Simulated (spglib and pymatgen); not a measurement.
## NdSi2Ni9 in I4₁/amd

Space group I4₁/amd, origin choice 1 (No. 141); a = 9.7307 Å, b = 9.7307 Å, c = 6.1444 Å, α = 90.00°, β = 90.00°, γ = 90.00°

| atom | site | symmetry | x | y | z |
|---|---|---|---|---|---|
| Nd | 4b | -4m2 | 0.0000 | 0.0000 | 0.5000 |
| Si | 8c | .2/m. | 0.0000 | 0.2500 | 0.1250 |
| Ni | 4a | -4m2 | 0.0000 | 0.0000 | 0.0000 |
| Ni | 32i | 1 | 0.2035 | 0.1250 | 0.1867 |

Question: Describe the stacking of atomic layers parallel to (100) and the surface mesh of an ideal cut.

Answer: Surface mesh 6.144 Å × 9.731 Å, angle 90.0°, area 59.79 Å². The stacking repeats (up to a lateral shift) every 4.865 Å. Layers (atoms within 0.1 Å grouped), per mesh:

```
layer  height (Å)        atoms  gap to next (Å)
-----  ----------  -----------  ---------------
1            0.00          Ni4             0.76
2            0.76          Ni4             0.45
3            1.22          Si2             0.45
4            1.67          Ni4             0.76
5            2.43          Ni4             1.22
6            3.65  Nd2 Ni2 Si2             1.22
```

Coordinates from mp-1190833 of the Materials Project (computed, not measured). (spglib and pymatgen; tolerance 0.01 Å.)
